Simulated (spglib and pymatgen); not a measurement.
Space group Ibam (No. 72); a = 10.065 Å, b = 12.614 Å, c = 5.951 Å, α = β = γ = 90.00°

```json
[
 {"atom": "La", "site": "8j", "symmetry": "..m", "x": "0.2682", "y": "0.3644", "z": "0.0000"},
 {"atom": "Ge", "site": "8j", "symmetry": "..m", "x": "0.3317", "y": "0.0921", "z": "0.0000"},
 {"atom": "Ge", "site": "8g", "symmetry": ".2.", "x": "0.0000", "y": "0.2883", "z": "0.2500"},
 {"atom": "Ge", "site": "4a", "symmetry": "222", "x": "0.0000", "y": "0.0000", "z": "0.2500"},
 {"atom": "Ru", "site": "8j", "symmetry": "..m", "x": "0.0943", "y": "0.1452", "z": "0.0000"},
 {"atom": "Ru", "site": "4b", "symmetry": "222", "x": "0.0000", "y": "0.5000", "z": "0.2500"}
]
```

Question: List all atoms of the conventional cell.

Answer: 40 atoms, in fractional coordinates:

```csv
atom,x,y,z
La,0.2318,0.1356,0.5000
La,0.2318,0.8644,0.0000
La,0.2682,0.3644,0.0000
La,0.2682,0.6356,0.5000
La,0.7318,0.3644,0.5000
La,0.7318,0.6356,0.0000
La,0.7682,0.1356,0.0000
La,0.7682,0.8644,0.5000
Ge,0.1683,0.4079,0.5000
Ge,0.1683,0.5921,0.0000
Ge,0.3317,0.0921,0.0000
Ge,0.3317,0.9079,0.5000
Ge,0.6683,0.0921,0.5000
Ge,0.6683,0.9079,0.0000
Ge,0.8317,0.4079,0.0000
Ge,0.8317,0.5921,0.5000
Ge,0.0000,0.2883,0.2500
Ge,0.0000,0.2883,0.7500
Ge,0.0000,0.7117,0.2500
Ge,0.0000,0.7117,0.7500
Ge,0.5000,0.2117,0.2500
Ge,0.5000,0.2117,0.7500
Ge,0.5000,0.7883,0.2500
Ge,0.5000,0.7883,0.7500
Ge,0.0000,0.0000,0.2500
Ge,0.0000,0.0000,0.7500
Ge,0.5000,0.5000,0.2500
Ge,0.5000,0.5000,0.7500
Ru,0.0943,0.1452,0.0000
Ru,0.0943,0.8548,0.5000
Ru,0.4057,0.3548,0.5000
Ru,0.4057,0.6452,0.0000
Ru,0.5943,0.3548,0.0000
Ru,0.5943,0.6452,0.5000
Ru,0.9057,0.1452,0.5000
Ru,0.9057,0.8548,0.0000
Ru,0.0000,0.5000,0.2500
Ru,0.0000,0.5000,0.7500
Ru,0.5000,0.0000,0.2500
Ru,0.5000,0.0000,0.7500
```

Structure: Materials Project mp-621852, relaxed with DFT. Worked out with spglib and pymatgen to 0.01 Å.
